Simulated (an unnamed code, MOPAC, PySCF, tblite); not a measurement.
Breaking a bond: SeH, doublet.

Levels of theory: GFN2-xTB, 300 K electronic temperature (tblite); FCI = full CI/cc-pVDZ, cores with 3d frozen (unnamed code); UHF/cc-pVDZ (unnamed code); UMP2 = MP2 on UHF/cc-pVDZ, cores with 3d frozen (unnamed code); UCCSD = CCSD on UHF/cc-pVDZ, cores with 3d frozen (unnamed code); UCCSD(T) = CCSD(T) on UHF/cc-pVDZ, cores with 3d frozen (unnamed code); CASSCF(7,5)/cc-pVDZ (unnamed code); MRCISD+Q = FIC MRCISD+Q on CASSCF(7,5)/cc-pVDZ, cores with 3d frozen run with the unnamed code; NEVPT2 = SC NEVPT2 on CASSCF(7,5)/cc-pVDZ, cores with 3d frozen (unnamed code); NEVPT4(SD) = FIC NEVPT4(SD) on CASSCF(7,5)/cc-pVDZ, cores with 3d frozen (unnamed code); UCCSDT = CCSDT on UHF/cc-pVDZ, cores with 3d frozen (unnamed code); UCCSDT(Q) = CCSDT(Q) on UHF/cc-pVDZ, cores with 3d frozen in the unnamed code; UKS-PBE = unnamed code with unrestricted PBE/cc-pVDZ; UKS-B3LYP = unrestricted B3LYP/cc-pVDZ (unnamed code); PM7, unrestricted, heats of formation (MOPAC); PM6, unrestricted, heats of formation (MOPAC); UKS-B3LYP/6-31G* = unrestricted B3LYP/6-31G*, spherical d (PySCF); UHF/STO-3G = unrestricted Hartree-Fock/STO-3G (PySCF); UKS-B3LYP/LANL2DZ = unrestricted B3LYP/LANL2DZ, with its core potentials past Ne (PySCF); UMP2/6-31G* = unrestricted MP2 (frozen core)/6-31G*, spherical d (PySCF 2.14.0).

Minimum and curvature come from a quartic fit to the scan points round the minimum, the wavenumber from the most abundant isotopes. The energy at the longest distance isn't given for restricted levels, nor where a curve turns over.

```csv
method,R at the minimum / Å,force constant / mdyn Å⁻¹,E(5.26 Å) − E(min) / kcal/mol,harmonic wavenumber / cm⁻¹
GFN2-xTB,1.445,2.54,84.1,2080
FCI,1.479,3.44,71.2,2420
UHF,1.462,3.88,51.2,2570
UMP2,1.470,3.69,67.9,2510
UCCSD,1.477,3.50,70.2,2440
UCCSD(T),1.478,3.46,70.9,2430
"CASSCF(7,5)",1.490,3.21,63.3,2340
MRCISD+Q,1.479,3.44,70.9,2420
NEVPT2,1.483,3.35,69.3,2390
NEVPT4(SD),1.480,3.43,70.7,2420
UCCSDT,1.479,3.44,71.0,2420
UCCSDT(Q),1.479,3.44,71.0,2420
UKS-PBE,1.492,3.25,77.9,2350
UKS-B3LYP,1.484,3.35,78.0,2390
PM7,1.461,3.16,—,2320
PM6,1.465,3.66,77.3,2500
UKS-B3LYP/6-31G*,1.486,3.35,77.2,2390
UHF/STO-3G,1.447,4.82,66.3,2870
UKS-B3LYP/LANL2DZ,1.511,2.94,70.4,2240
UMP2/6-31G*,1.475,3.59,61.9,2470
```

Dashes: no converged value, or the column stops at the first point that the program doubted or that broke a chosen test of continuity, which isn't proof of a fault.

The scan ran from 1.17 to 5.97 Å; beyond the distances shown full CI changes its symmetry label. The unrestricted determinant behind UHF, UMP2, UCCSD, UCCSD(T), UCCSDT, UCCSDT(Q), UMP2/6-31G* is spin-contaminated at 1.96 to 5.26 Å (<S²> up to 1.8, against 0.75 for a pure doublet). The unrestricted determinant behind UKS-PBE is spin-contaminated at 2.46 to 5.26 Å (<S²> up to 1.8, against 0.75 for a pure doublet). The unrestricted determinant behind UKS-B3LYP, UKS-B3LYP/6-31G*, UKS-B3LYP/LANL2DZ is spin-contaminated at 2.23 to 5.26 Å (<S²> up to 1.8, against 0.75 for a pure doublet). The unrestricted determinant behind UHF/STO-3G is spin-contaminated at 1.81 to 5.26 Å (<S²> up to 1.8, against 0.75 for a pure doublet).
